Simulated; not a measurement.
disilanyl anion (H5Si2), SMILES [SiH3][SiH2-], charge -1.

Geometry optimised at PBE0-D3(BJ)/def2-SVPD.

Two levels are set side by side: PBE/def2-TZVPD and PBE0/def2-TZVPD. Energy differences of separate SCF runs at the same geometry; the states with an electron removed or added have multiplicity 2. Differences are taken from unrounded values.

| quantity | PBE |
|---|---|
| vertical ionisation energy (eV) | 2.43 |
| vertical singlet–triplet gap (eV) | 3.10 |

Problem. These are the PBE values. What does PBE0 give? (An estimate is asked for; the answer gives what the named calculation found.)

Solution. 
| quantity | PBE0 | PBE minus PBE0 |
|---|---|---|
| vertical ionisation energy (eV) | 2.41 | 0.02 |
| vertical singlet–triplet gap (eV) | 3.20 | -0.10 |
